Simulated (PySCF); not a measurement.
Gas-phase reaction: c-Si3H6 = 3 SiH + 3 H

Computed with PySCF and rigid-rotor harmonic-oscillator thermochemistry at 1 bar. † marks an energy on the PBE0/def2-TZVP geometry and frequencies; other levels use their own. MP2 freezes the core. 6-31G* has spherical d functions here. Open shells (unrestricted): SiH (multiplicity 2), H (multiplicity 2); the rest are closed-shell singlets. Spin-orbit splitting is ignored; it lowers the true energy and changes the entropy of SiH. c-Si3H6: computed as isolated molecules; such fragments, hydroxides, amides, oligomers or adducts are transient or little studied in the gas. MP2 isn't extrapolated to the basis-set limit.

MP2/def2-TZVPP† gives ΔH°(298 K) = 1491 kJ.

What do r2SCAN/def2-TZVP†, ωB97M-V/def2-TZVP†, HF/6-31G* give?

r2SCAN/def2-TZVP†: 1544 kJ; ωB97M-V/def2-TZVP†: 1498 kJ; HF/6-31G*: 1125 kJ. For scale, ΔH°(298 K) is 1491 kJ at this level, 1498 kJ at ωB97M-V/def2-TZVP†, and runs from 1125 to 1701 kJ over the 20 levels computed.
